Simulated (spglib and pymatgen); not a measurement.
```cif
data_P8Zr4
_chemical_formula_sum 'Zr4 P8'
_space_group_name_H-M_alt 'Pnma'
_space_group_IT_number 62
_space_group_name_Hall '-P 2ac 2n'
_cell_length_a 6.52591
_cell_length_b 3.52562
_cell_length_c 8.78828
_cell_angle_alpha 90.000
_cell_angle_beta 90.000
_cell_angle_gamma 90.000
loop_
_atom_site_label
_atom_site_type_symbol
_atom_site_symmetry_multiplicity
_atom_site_Wyckoff_symbol
_atom_site_fract_x
_atom_site_fract_y
_atom_site_fract_z
_atom_site_occupancy
Zr1 Zr 4 c 0.21885 0.75000 0.33706 1
P1 P 4 c 0.40408 0.25000 0.14476 1
P2 P 4 c 0.10701 0.75000 0.03925 1
```

### Question
Describe the stacking of atomic layers parallel to (011) and the surface mesh of an ideal cut.

### Answer
Surface mesh 6.526 Å × 9.469 Å, angle 90.0°, area 61.79 Å². The stacking repeats (up to a lateral shift) every 3.272 Å. Layers (atoms within 0.1 Å grouped), per mesh:

```tsv
layer	height (Å)	atoms	gap to next (Å)
1	0.00	P2	0.60
2	0.60	P2	0.40
3	1.01	Zr2	0.57
4	1.58	Zr2	0.40
5	1.98	P2	0.60
6	2.58	P2	0.69
```

Structure: Materials Project mp-1523, relaxed with DFT. Worked out with spglib and pymatgen to 0.01 Å.
